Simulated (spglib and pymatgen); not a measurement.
```cif
data_Ba3O54V39
_chemical_formula_sum 'Ba3 V39 O54'
_space_group_name_H-M_alt 'R-3 :H'
_space_group_IT_number 148
_space_group_name_Hall '-R 3'
_cell_length_a 13.19319
_cell_length_b 13.19319
_cell_length_c 7.50262
_cell_angle_alpha 90.000
_cell_angle_beta 90.000
_cell_angle_gamma 120.000
loop_
_atom_site_label
_atom_site_type_symbol
_atom_site_symmetry_multiplicity
_atom_site_Wyckoff_symbol
_atom_site_fract_x
_atom_site_fract_y
_atom_site_fract_z
_atom_site_occupancy
Ba1 Ba 3 a 0.00000 0.00000 0.00000 1
V1 V 18 f 0.17295 0.40246 0.16963 1
V2 V 18 f 0.39154 0.09919 0.17179 1
V3 V 3 b 0.00000 0.00000 0.50000 1
O1 O 18 f 0.04131 0.41362 0.01068 1
O2 O 18 f 0.16269 0.27325 0.01135 1
O3 O 18 f 0.14981 0.12738 0.35485 1
```

Problem. List the strongest reflections for neutron radiation (λ = 1.5401 Å).

Solution. Simulated powder pattern, neutron, λ = 1.5401 Å (kinematic, ideal powder, no thermal factors, coherent scattering alone; the 30 strongest lines at most, above 1 %, up to 2θ = 90°):

```json
[
 {"2θ (°)": "35.87", "d (Å)": "2.501", "I/Imax (%)": "33", "hkl": "(0003)"},
 {"2θ (°)": "36.26", "d (Å)": "2.475", "I/Imax (%)": "100", "hkl": "(3 2 -5 1)+(5 -2 -3 1)"},
 {"2θ (°)": "42.00", "d (Å)": "2.149", "I/Imax (%)": "62", "hkl": "(5 -3 -2 2)+(2 3 -5 2)"},
 {"2θ (°)": "45.46", "d (Å)": "1.993", "I/Imax (%)": "1.9", "hkl": "(2 2 -4 3)+(4 -2 -2 3)"},
 {"2θ (°)": "48.60", "d (Å)": "1.871", "I/Imax (%)": "1.2", "hkl": "(6 -2 -4 2)+(4 2 -6 2)"},
 {"2θ (°)": "51.71", "d (Å)": "1.766", "I/Imax (%)": "1.5", "hkl": "(5 -4 -1 3)+(4 1 -5 3)"},
 {"2θ (°)": "57.74", "d (Å)": "1.595", "I/Imax (%)": "1.2", "hkl": "(8 -5 -3 1)+(3 5 -8 1)"},
 {"2θ (°)": "60.64", "d (Å)": "1.525", "I/Imax (%)": "31", "hkl": "(3 2 -5 4)+(5 -2 -3 4)"},
 {"2θ (°)": "61.17", "d (Å)": "1.513", "I/Imax (%)": "32", "hkl": "(1 7 -8 0)+(7 1 -8 0)"},
 {"2θ (°)": "61.93", "d (Å)": "1.497", "I/Imax (%)": "2.1", "hkl": "(5 3 -8 2)+(0 7 -7 2)"},
 {"2θ (°)": "62.34", "d (Å)": "1.488", "I/Imax (%)": "1.3", "hkl": "(0 1 -1 5)"},
 {"2θ (°)": "72.50", "d (Å)": "1.302", "I/Imax (%)": "27", "hkl": "(5 -3 -2 5)+(2 3 -5 5)"},
 {"2θ (°)": "72.99", "d (Å)": "1.295", "I/Imax (%)": "56", "hkl": "(1 7 -8 3)+(8 -1 -7 3)"},
 {"2θ (°)": "73.23", "d (Å)": "1.291", "I/Imax (%)": "29", "hkl": "(10 -6 -4 1)+(4 6 -10 1)"},
 {"2θ (°)": "76.02", "d (Å)": "1.250", "I/Imax (%)": "6.3", "hkl": "(0006)"},
 {"2θ (°)": "76.23", "d (Å)": "1.248", "I/Imax (%)": "1.2", "hkl": "(6 3 -9 3)+(9 -6 -3 3)"},
 {"2θ (°)": "76.98", "d (Å)": "1.237", "I/Imax (%)": "22", "hkl": "(6 4 -10 2)+(10 -4 -6 2)"},
 {"2θ (°)": "77.36", "d (Å)": "1.232", "I/Imax (%)": "1.4", "hkl": "(4 2 -6 5)+(6 -2 -4 5)"},
 {"2θ (°)": "79.02", "d (Å)": "1.210", "I/Imax (%)": "1.2", "hkl": "(8 -2 -6 4)+(6 2 -8 4)"},
 {"2θ (°)": "82.39", "d (Å)": "1.169", "I/Imax (%)": "2.7", "hkl": "(2 2 -4 6)+(4 -2 -2 6)"},
 {"2θ (°)": "83.76", "d (Å)": "1.154", "I/Imax (%)": "1.4", "hkl": "(5 4 -9 4)+(9 -4 -5 4)"},
 {"2θ (°)": "84.39", "d (Å)": "1.146", "I/Imax (%)": "1.6", "hkl": "(3 8 -11 1)+(11 -8 -3 1)"},
 {"2θ (°)": "85.26", "d (Å)": "1.137", "I/Imax (%)": "1.9", "hkl": "(7 -1 -6 5)+(6 1 -7 5)"},
 {"2θ (°)": "85.73", "d (Å)": "1.132", "I/Imax (%)": "1.7", "hkl": "(9 0 -9 3)+(0 9 -9 3)"},
 {"2θ (°)": "85.96", "d (Å)": "1.130", "I/Imax (%)": "1.3", "hkl": "(10 0 -10 1)"},
 {"2θ (°)": "87.09", "d (Å)": "1.118", "I/Imax (%)": "2.4", "hkl": "(5 -4 -1 6)+(4 1 -5 6)"},
 {"2θ (°)": "87.29", "d (Å)": "1.116", "I/Imax (%)": "1.4", "hkl": "(2 8 -10 3)+(10 -2 -8 3)"},
 {"2θ (°)": "88.02", "d (Å)": "1.108", "I/Imax (%)": "1.5", "hkl": "(11 -3 -8 2)+(8 3 -11 2)"},
 {"2θ (°)": "88.39", "d (Å)": "1.105", "I/Imax (%)": "2.3", "hkl": "(0 7 -7 5)+(5 3 -8 5)"},
 {"2θ (°)": "89.58", "d (Å)": "1.093", "I/Imax (%)": "1.4", "hkl": "(0 10 -10 2)"}
]
```

Structure: Materials Project mp-510249, relaxed with DFT. Analysis: spglib and pymatgen, 0.01 Å.
